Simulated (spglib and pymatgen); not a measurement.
```cif
data_Li8Zn104
_chemical_formula_sum 'Li8 Zn104'
_space_group_name_H-M_alt 'Fm-3c'
_space_group_IT_number 226
_space_group_name_Hall '-F 4a 2 3'
_cell_length_a 12.03232
_cell_length_b 12.03232
_cell_length_c 12.03232
_cell_angle_alpha 90.000
_cell_angle_beta 90.000
_cell_angle_gamma 90.000
loop_
_atom_site_label
_atom_site_type_symbol
_atom_site_symmetry_multiplicity
_atom_site_Wyckoff_symbol
_atom_site_fract_x
_atom_site_fract_y
_atom_site_fract_z
_atom_site_occupancy
Li1 Li 8 a 0.25000 0.25000 0.25000 1
Zn1 Zn 8 b 0.00000 0.00000 0.00000 1
Zn2 Zn 96 i 0.00000 0.11942 0.18073 1
```

Q: Describe the stacking of atomic layers parallel to (111) and the surface mesh of an ideal cut.

A: Surface mesh 8.508 Å × 8.508 Å, angle 120.0°, area 62.69 Å². The stacking repeats (up to a lateral shift) every 6.947 Å. Layers (atoms within 0.1 Å grouped), per mesh:

```csv
layer,height (Å),atoms,gap to next (Å)
1,0.00,Zn3,0.35
2,0.35,Li,0.35
3,0.70,Zn3,0.96
4,1.66,Zn3,0.43
5,2.09,Zn,0.43
6,2.51,Zn3,0.96
7,3.47,Zn3,0.35
8,3.82,Li,0.35
9,4.17,Zn3,0.96
10,5.13,Zn3,0.43
11,5.56,Zn,0.43
12,5.98,Zn3,0.96
```

Structure: Materials Project mp-1193737, relaxed with DFT. By spglib and pymatgen, symprec 0.01 Å.
